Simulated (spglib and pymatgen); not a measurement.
```cif
data_Re8Si4Sm2
_chemical_formula_sum 'Sm2 Si4 Re8'
_space_group_name_H-M_alt 'P42/mnm'
_space_group_IT_number 136
_space_group_name_Hall '-P 4n 2n'
_cell_length_a 7.41301
_cell_length_b 7.41301
_cell_length_c 4.13420
_cell_angle_alpha 90.000
_cell_angle_beta 90.000
_cell_angle_gamma 90.000
loop_
_atom_site_label
_atom_site_type_symbol
_atom_site_symmetry_multiplicity
_atom_site_Wyckoff_symbol
_atom_site_fract_x
_atom_site_fract_y
_atom_site_fract_z
_atom_site_occupancy
Sm1 Sm 2 b 0.00000 0.00000 0.50000 1
Si1 Si 4 g 0.29002 0.29002 0.50000 1
Re1 Re 8 i 0.09281 0.34250 0.00000 1
```

**Question.** Do the factor-group analysis of the Γ-point phonons.

**Answer.** Point group 4/mmm, 14 atoms in the primitive cell, 42 modes. Γ = 3A1g + 3A2g + 3B1g + 3B2g + 3Eg + A1u + 3A2u + 3B1u + B2u + 8Eu. Acoustic: A2u + Eu. IR active: 2A2u + 7Eu. Raman active: 3A1g + 3B1g + 3B2g + 3Eg. Silent: 3A2g + A1u + 3B1u + B2u. (Labels as in phonopy's character tables, standard setting.)

Structure: Materials Project mp-1104658, relaxed with DFT. By spglib and pymatgen, symprec 0.01 Å.
